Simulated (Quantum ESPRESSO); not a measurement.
# A self-consistent single point of ZrC (Fm-3m, 2 atoms in the cell) with Quantum ESPRESSO

Method of the run: PBE, SSSP 1.1.2 efficiency (PBE) pseudopotentials (plane waves; Quantum ESPRESSO).

Input:

```fortran
&control
  calculation = 'scf'
  prefix = 'pwscf'
  outdir = './out'
  pseudo_dir = './'
  tprnfor = .true.
  tstress = .true.
/
&system
  ibrav = 0
  nat = 2
  ntyp = 2
  ecutwfc = 45
  ecutrho = 360
  occupations = 'smearing'
  smearing = 'methfessel-paxton'
  degauss = 0.0147
/
&electrons
  conv_thr = 1e-10
  mixing_beta = 0.7
/
ATOMIC_SPECIES
Zr    91.2240  Zr_pbe_v1.uspp.F.UPF
C     12.0110  C.pbe-n-kjpaw_psl.1.0.0.UPF
ATOMIC_POSITIONS angstrom
Zr    0.000000000    0.000000000    0.000000000
C     2.333106000    2.333106000    2.333106000
K_POINTS automatic
10 10 10  0 0 0
CELL_PARAMETERS angstrom
   0.000000000     2.333106000     2.333106000
   2.333106000     0.000000000     2.333106000
   2.333106000     2.333106000     0.000000000
```

Output (repeated stretches shortened):

```
     file C.pbe-n-kjpaw_psl.1.0.0.UPF: wavefunction(s)  2S 2P renormalized
     Message from routine setup:
     using ibrav=0 with symmetry is DISCOURAGED, use correct ibrav instead
     G-vector sticks info
     --------------------
     sticks:   dense  smooth     PW     G-vecs:    dense   smooth      PW
     Sum         955     475    151                19795     6879    1243

     bravais-lattice index     =            0
     lattice parameter (alat)  =       6.2352  a.u.
     unit-cell volume          =     171.4076 (a.u.)^3
     number of atoms/cell      =            2
     number of atomic types    =            2
     number of electrons       =        16.00
     number of Kohn-Sham states=           12
     kinetic-energy cutoff     =      45.0000  Ry
     charge density cutoff     =     360.0000  Ry
     scf convergence threshold =      1.0E-10
     mixing beta               =       0.7000
     number of iterations used =            8  plain     mixing
     Exchange-correlation= SLA  PW   PBX  PBC
                           (   1   4   3   4   0   0   0)

     crystal axes: (cart. coord. in units of alat)
               a(1) = (   0.000000   0.707107   0.707107 )
               a(2) = (   0.707107   0.000000   0.707107 )
               a(3) = (   0.707107   0.707107   0.000000 )

     reciprocal axes: (cart. coord. in units 2 pi/alat)
               b(1) = ( -0.707107  0.707107  0.707107 )
               b(2) = (  0.707107 -0.707107  0.707107 )
               b(3) = (  0.707107  0.707107 -0.707107 )

     ./Zr_pbe_v1.uspp.F.UPF
     Pseudo is Ultrasoft + core correction, Zval = 12.0
     Using radial grid of  887 points,  6 beta functions with:
     Q(r) pseudized with  6 coefficients,  rinner =    1.200   1.200   1.200
                                                       1.200   1.200

     ./C.pbe-n-kjpaw_psl.1.0.0.UPF
     Pseudo is Projector augmented-wave + core cor, Zval =  4.0
     Shape of augmentation charge: PSQ
     Using radial grid of 1073 points,  4 beta functions with:
     Q(r) pseudized with 0 coefficients

     atomic species   valence    mass     pseudopotential
     Zr               12.00    91.22400     Zr( 1.00)
     C                 4.00    12.01100     C ( 1.00)

     48 Sym. Ops., with inversion, found

   Cartesian axes

     site n.     atom                  positions (alat units)
         1        Zr     tau(   1) = (   0.0000000   0.0000000   0.0000000  )
         2        C      tau(   2) = (   0.7071068   0.7071068   0.7071068  )

     number of k points=    47  Methfessel-Paxton smearing, width (Ry)=  0.0147
                       cart. coord. in units 2pi/alat
        k(    1) = (   0.0000000   0.0000000   0.0000000), wk =   0.0020000
        k(    2) = (   0.0707107   0.0707107  -0.0707107), wk =   0.0160000
        k(    3) = (   0.1414214   0.1414214  -0.1414214), wk =   0.0160000
   [... 44 lines left out ...]

     Dense  grid:    19795 G-vectors     FFT dimensions: (  40,  40,  40)

     Smooth grid:     6879 G-vectors     FFT dimensions: (  27,  27,  27)

     Initial potential from superposition of free atoms

     starting charge      15.9978, renormalised to      16.0000

     negative rho (up, down):  5.930E-02 0.000E+00

     Self-consistent Calculation

     iteration #  1     ecut=    45.00 Ry     beta= 0.70
     Davidson diagonalization with overlap
     ethr =  1.00E-02,  avg # of iterations =  2.1

     negative rho (up, down):  6.125E-02 0.000E+00

     total energy              =    -117.40086478 Ry
     estimated scf accuracy    <       0.60812272 Ry

     iteration #  2     ecut=    45.00 Ry     beta= 0.70
     Davidson diagonalization with overlap
     ethr =  3.80E-03,  avg # of iterations =  3.1

     negative rho (up, down):  6.129E-02 0.000E+00

     total energy              =    -117.52782359 Ry
     estimated scf accuracy    <       1.20366796 Ry

     iteration #  3     ecut=    45.00 Ry     beta= 0.70
     Davidson diagonalization with overlap
     ethr =  3.80E-03,  avg # of iterations =  2.2

     negative rho (up, down):  6.140E-02 0.000E+00

     total energy              =    -117.71920300 Ry
     estimated scf accuracy    <       0.00821420 Ry

   [... 7 blocks of this kind left out ...]

     iteration # 11     ecut=    45.00 Ry     beta= 0.70
     Davidson diagonalization with overlap
     ethr =  6.22E-11,  avg # of iterations =  3.0

     negative rho (up, down):  6.202E-02 0.000E+00

     total energy              =    -117.72208130 Ry
     estimated scf accuracy    <          3.6E-10 Ry

     iteration # 12     ecut=    45.00 Ry     beta= 0.70
     Davidson diagonalization with overlap
     ethr =  2.24E-12,  avg # of iterations =  2.6

     negative rho (up, down):  6.202E-02 0.000E+00

     End of self-consistent calculation

          k = 0.0000 0.0000 0.0000 (   893 PWs)   bands (ev):

   -32.6483 -10.3460 -10.3460 -10.3460   3.9973  16.3226  16.3226  16.3226
    16.4867  16.4867  16.4867  18.2611

          k = 0.0707 0.0707-0.0707 (   887 PWs)   bands (ev):

   -32.6377 -10.4412 -10.3542 -10.3542   4.2312  15.0031  15.2958  15.2958
    16.8678  16.8678  17.3137  19.3889

   [... 45 blocks of this kind left out ...]

     the Fermi energy is    15.4023 ev

!    total energy              =    -117.72208130 Ry
     estimated scf accuracy    <          1.8E-11 Ry
     smearing contrib. (-TS)   =       0.00004345 Ry
     internal energy E=F+TS    =    -117.72212475 Ry

     The total energy is F=E-TS. E is the sum of the following terms:
     one-electron contribution =      -6.27732148 Ry
     hartree contribution      =      12.26597890 Ry
     xc contribution           =     -22.48118777 Ry
     ewald contribution        =     -95.05617353 Ry
     one-center paw contrib.   =      -6.17342086 Ry

     convergence has been achieved in  12 iterations

     negative rho (up, down):  6.202E-02 0.000E+00

     Forces acting on atoms (cartesian axes, Ry/au):

     atom    1 type  1   force =     0.00000000    0.00000000    0.00000000
     atom    2 type  2   force =     0.00000000   -0.00000000   -0.00000000

     Total force =     0.000000     Total SCF correction =     0.000000

     negative rho (up, down):  6.202E-02 0.000E+00
          total   stress  (Ry/bohr**3)                   (kbar)     P=       62.49
   0.00042482   0.00000000   0.00000000           62.49        0.00        0.00
   0.00000000   0.00042482   0.00000000            0.00       62.49        0.00
   0.00000000   0.00000000   0.00042482            0.00        0.00       62.49

   JOB DONE.
```

The run converged in 12 iterations.

The starting cell comes from a database of computed structures (which also holds hypothetical and non-ambient phases and stackings), without a prior relaxation at this level. Its lattice was rescaled by a random factor within 2.5 % of one. With a pressure of about 6 GPa the cell is away from its equilibrium volume at this level.
